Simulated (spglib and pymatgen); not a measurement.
Simulated powder pattern, Fe Kα, λ = 1.93735 Å (kinematic, ideal powder, no thermal factors, no anomalous dispersion; the 14 strongest lines at most, above 1 %, up to 2θ = 90°):

| 2θ (°) | I/Imax (%) |
|---|---|
| 37.91 | 49 |
| 54.69 | 100 |
| 68.46 | 12 |
| 81.02 | 16 |

Pick the candidate that matches the pattern.
A) SiRu2, Pnma (No. 62), a = 5.2735 Å, b = 4.0101 Å, c = 7.3978 Å, α = β = γ = 90.00°
B) AlNi, Pm-3m (No. 221), a = b = c = 2.8597 Å, α = β = γ = 90.00°
C) AlRu, Pm-3m (No. 221), a = b = c = 2.9825 Å, α = β = γ = 90.00°
D) Te2Ru, Pnnm (No. 58), a = 5.3309 Å, b = 6.4375 Å, c = 4.0414 Å, α = β = γ = 90.00°

C, AlRu, Pm-3m (No. 221), a = b = c = 2.9825 Å, α = β = γ = 90.00°

Other candidates: Te2Ru, DFT-relaxed, Materials Project mp-267; AlNi, DFT-relaxed, Materials Project mp-1487; SiRu2, DFT-relaxed, Materials Project mp-10025.

Structure: Materials Project mp-542569, relaxed with DFT. Analysis: spglib and pymatgen, 0.01 Å.
